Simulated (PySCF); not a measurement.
Gas-phase reaction: H₂BNH₂ → B + NH₂ + H₂

Method: PySCF energies plus ideal-gas RRHO corrections (1 bar). † marks an energy on the PBE0/def2-TZVP geometry and frequencies; other levels use their own. MP2 freezes the core. 6-31G* has spherical d functions here. Open shells (unrestricted): B (multiplicity 2), NH₂ (multiplicity 2); the rest are closed-shell singlets. Spin-orbit splitting is ignored; it lowers the true energy and changes the entropy of B. B3LYP is the form with VWN-RPA correlation. H₂BNH₂: computed as isolated molecules; such fragments, hydroxides, amides, oligomers or adducts are transient or little studied in the gas. MP2 isn't extrapolated to the basis-set limit.

PBE/def2-SVP gives ΔH°(298 K) = 899 kJ.

Q: What do B3LYP/6-31G*, PBE0/def2-SVP†, MP2/def2-SVP† give?

A: B3LYP/6-31G*: 850 kJ; PBE0/def2-SVP†: 890 kJ; MP2/def2-SVP†: 875 kJ. For scale, ΔH°(298 K) is 899 kJ at this level, 859 kJ at ωB97M-V/def2-TZVP†, and runs from 689 to 1197 kJ over the 20 levels computed († marks an energy on the PBE0/def2-TZVP geometry).
